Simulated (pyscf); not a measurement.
A first-order saddle from PySCF, ωB97X-D3(BJ)/def2-SVP:

```xyz
12

F      2.8000    -0.2921    -0.3272
C      1.2438    -0.2460     0.4229
F      1.4445    -1.1770     1.3675
H      0.9113    -0.6124    -0.5563
C     -0.4864     0.2078     0.8114
C     -0.9723     1.2670    -0.1410
H      1.5495     0.7768     0.6764
H     -0.9993    -0.7603     0.7305
H     -0.4101     0.5259     1.8601
H     -0.9524     0.9170    -1.1854
H     -0.3669     2.1850    -0.0740
H     -2.0141     1.5396     0.0969
```
Charge 0, spin multiplicity 2.

Surface: doublet, charge 0. Lowest wavenumbers (cm⁻¹): 1081i, 105, 156, 185, 228.

**Question.** Name the species on either side of this saddle.

**Answer.** HF + H₃C–CH₂–CH•–F ⇌ F–CH₂–F + •H₂C–CH₃, a concerted two-bond exchange read from left to right: F–H, C–C broken and C–F, C–H formed. At ωB97M-D3(BJ)/def2-TZVP it lies +52.6 kcal/mol from the left side and +46.3 kcal/mol from the right (each side as separated species at their lowest minima found). On the reactant side the descent ends in a complex, 5.3 kcal/mol under the separated species and 58.2 kcal/mol under the saddle at ωB97X-D3(BJ)/def2-TZVP. The same reactants have a lower exit, to CH₃• + H₂C=CH–F + HF (no saddle counted: cutting one bond, which may have a small barrier of its own, costs +28.5 kcal/mol at ωB97M-D3(BJ), against +52.6 kcal/mol here). H₃C–CH₂–CH•–F lies 6.4 kcal/mol over its isomer H₃C–C•(CH₃)–F, and others may lie lower still (electronic energy, ωB97M-D3(BJ)). One saddle was located; it need not be the lowest between these sides.
